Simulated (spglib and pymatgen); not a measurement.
DyGePd2: a form to analyse

An unreduced description of a crystal follows.

```cif
data_Dy4Ge4Pd8
_chemical_formula_sum 'Dy4 Ge4 Pd8'
_space_group_name_H-M_alt 'P 1'
_space_group_IT_number 1
_cell_length_a 11.63111
_cell_length_b 9.00734
_cell_length_c 10.20336
_cell_angle_alpha 57.072
_cell_angle_beta 92.025
_cell_angle_gamma 39.248
loop_
_space_group_symop_operation_xyz
  'x, y, z'
loop_
_atom_site_label
_atom_site_type_symbol
_atom_site_fract_x
_atom_site_fract_y
_atom_site_fract_z
_atom_site_occupancy
Dy1 Dy 0.15506 0.05654 0.03756 1
Dy2 Dy 0.89176 0.02624 0.83116 1
Dy3 Dy 0.59816 0.11344 0.03756 1
Dy4 Dy 0.44866 0.96934 0.83116 1
Ge1 Ge 0.50768 0.20200 0.53948 1
Ge2 Ge 0.53914 0.88078 0.32924 1
Ge3 Ge 0.24938 0.96030 0.53948 1
Ge4 Ge 0.79744 0.12248 0.32924 1
Pd1 Pd 0.80630 0.34534 0.39918 1
Pd2 Pd 0.20298 0.94866 0.79586 1
Pd3 Pd 0.37666 0.10130 0.46954 1
Pd4 Pd 0.67016 0.98148 0.39918 1
Pd5 Pd 0.84384 0.13412 0.07286 1
Pd6 Pd 0.24052 0.73744 0.46954 1
Pd7 Pd 0.97998 0.49798 0.07286 1
Pd8 Pd 0.06684 0.58480 0.79586 1
```

Question: Reduce this cell to its standard setting and name the space group.

Answer: Orthorhombic, point group mmm, Pearson symbol oP16; the primitive cell holds 16 atoms. Sites, in one of the equivalent choices of origin:

Space group Pnma (No. 62); a = 7.3587 Å, b = 7.0681 Å, c = 5.5834 Å, α = 90.00°, β = 90.00°, γ = 90.00°

```
atom  site  symmetry       x       y       z
----  ----  --------  ------  ------  ------
Dy      4c       .m.  0.0284  0.2500  0.6468
Ge      4c       .m.  0.3791  0.2500  0.3551
Pd      8d         1  0.1819  0.0517  0.0868
```

The structure is the DFT-relaxed one (GGA, GGA+U or r2SCAN) of Materials Project entry mp-1106158. Analysis: spglib and pymatgen, 0.01 Å.
